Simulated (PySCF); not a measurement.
Gas-phase reaction: 2 SiHCl3 ⇌ SiH2Cl + SiCl + 4 Cl

Computed with PySCF and rigid-rotor harmonic-oscillator thermochemistry at 1 bar. † marks an energy on the PBE0/def2-TZVP geometry and frequencies; other levels use their own. 6-31G* has spherical d functions here. Open shells (unrestricted): SiH2Cl (multiplicity 2), SiCl (multiplicity 2), Cl (multiplicity 2); the rest are closed-shell singlets. Spin-orbit splitting is ignored; it lowers the true energy and changes the entropy of SiCl, Cl. B3LYP is the form with VWN-RPA correlation. SiH2Cl: computed as isolated molecules; such fragments, hydroxides, amides, oligomers or adducts are transient or little studied in the gas.

```tsv
level	ΔH°(298 K), kJ
B3LYP/6-31G*	?
B3LYP/def2-TZVP†	1543
BLYP/def2-TZVP†	1509
HF/def2-TZVP†	?
PBE/def2-SVP	1610
PBE0/def2-QZVP†	?
PBE0/def2-TZVP	1624
r2SCAN/def2-TZVP†	?
```

Task: What belongs in the gaps?

Result: 
- B3LYP/6-31G*, ΔH°(298 K), kJ: 1484
- HF/def2-TZVP†, ΔH°(298 K), kJ: 1241
- PBE0/def2-QZVP†, ΔH°(298 K), kJ: 1623
- r2SCAN/def2-TZVP†, ΔH°(298 K), kJ: 1654
